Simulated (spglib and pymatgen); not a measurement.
Input:

```xyz
14
Lattice="3.7774 0.0000 0.0000 0.0000 3.7774 0.0000 0.0000 0.0000 13.1065" Properties=species:S:1:pos:R:3 pbc="T T T"
Na     0.0000     1.8887     5.4409
Na     1.8887     0.0000     7.6656
Pr     0.0000     1.8887     1.4257
Pr     1.8887     0.0000    11.6807
Ti     0.0000     1.8887     9.5479
Ti     1.8887     0.0000     3.5585
O      0.0000     0.0000    10.0233
O      1.8887     1.8887    10.0233
O      1.8887     1.8887     3.0832
O      0.0000     0.0000     3.0832
O      0.0000     1.8887    12.1810
O      1.8887     0.0000     0.9254
O      0.0000     1.8887     7.7821
O      1.8887     0.0000     5.3244
```

### Question
Find the space group, the conventional cell and the occupied Wyckoff positions.

### Answer
Tetragonal, point group 4/mmm, Pearson symbol tP14; the primitive cell holds 14 atoms. Sites, in one of the equivalent choices of origin:

Space group P4/nmm, origin choice 1 (No. 129); a = b = 3.7774 Å, c = 13.1065 Å, α = β = γ = 90.00°

```
atom  site  symmetry       x       y       z
----  ----  --------  ------  ------  ------
Na      2c       4mm  0.0000  0.5000  0.4151
Pr      2c       4mm  0.0000  0.5000  0.1088
Ti      2c       4mm  0.5000  0.0000  0.2715
O       4f      2mm.  0.0000  0.0000  0.2352
O       2c       4mm  0.5000  0.0000  0.0706
O       2c       4mm  0.5000  0.0000  0.4062
```

Coordinates from mp-1104533 of the Materials Project (computed, not measured). Worked out with spglib and pymatgen to 0.01 Å.
